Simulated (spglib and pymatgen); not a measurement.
# ZnPbO3 in R3c

Space group R3c, hexagonal axes (No. 161); a = 5.517 Å, b = 5.517 Å, c = 14.621 Å, α = 90.00°, β = 90.00°, γ = 120.00°

| atom | site | symmetry | x | y | z |
|---|---|---|---|---|---|
| Zn | 6a | 3. | 0.0000 | 0.0000 | 0.0000 |
| Pb | 6a | 3. | 0.0000 | 0.0000 | 0.2822 |
| O | 18b | 1 | 0.3743 | 0.0259 | 0.2223 |

Question: Generate every atomic position in the conventional cell.

Answer: 30 atoms, in fractional coordinates:

| atom | x | y | z |
|---|---|---|---|
| Zn | 0.0000 | 0.0000 | 0.0000 |
| Zn | 0.0000 | 0.0000 | 0.5000 |
| Zn | 0.3333 | 0.6667 | 0.1667 |
| Zn | 0.3333 | 0.6667 | 0.6667 |
| Zn | 0.6667 | 0.3333 | 0.3333 |
| Zn | 0.6667 | 0.3333 | 0.8333 |
| Pb | 0.0000 | 0.0000 | 0.2822 |
| Pb | 0.0000 | 0.0000 | 0.7822 |
| Pb | 0.3333 | 0.6667 | 0.4489 |
| Pb | 0.3333 | 0.6667 | 0.9489 |
| Pb | 0.6667 | 0.3333 | 0.1155 |
| Pb | 0.6667 | 0.3333 | 0.6155 |
| O | 0.0410 | 0.3592 | 0.5556 |
| O | 0.0410 | 0.6817 | 0.0556 |
| O | 0.3074 | 0.0151 | 0.8890 |
| O | 0.3074 | 0.2924 | 0.3890 |
| O | 0.3183 | 0.3592 | 0.0556 |
| O | 0.3183 | 0.9590 | 0.5556 |
| O | 0.3743 | 0.0259 | 0.2223 |
| O | 0.3743 | 0.3484 | 0.7223 |
| O | 0.6408 | 0.6817 | 0.5556 |
| O | 0.6408 | 0.9590 | 0.0556 |
| O | 0.6516 | 0.0259 | 0.7223 |
| O | 0.6516 | 0.6257 | 0.2223 |
| O | 0.7076 | 0.0151 | 0.3890 |
| O | 0.7076 | 0.6926 | 0.8890 |
| O | 0.9741 | 0.3484 | 0.2223 |
| O | 0.9741 | 0.6257 | 0.7223 |
| O | 0.9849 | 0.2924 | 0.8890 |
| O | 0.9849 | 0.6926 | 0.3890 |

Structure: Materials Project mp-1078329, relaxed with DFT. By spglib and pymatgen, symprec 0.01 Å.
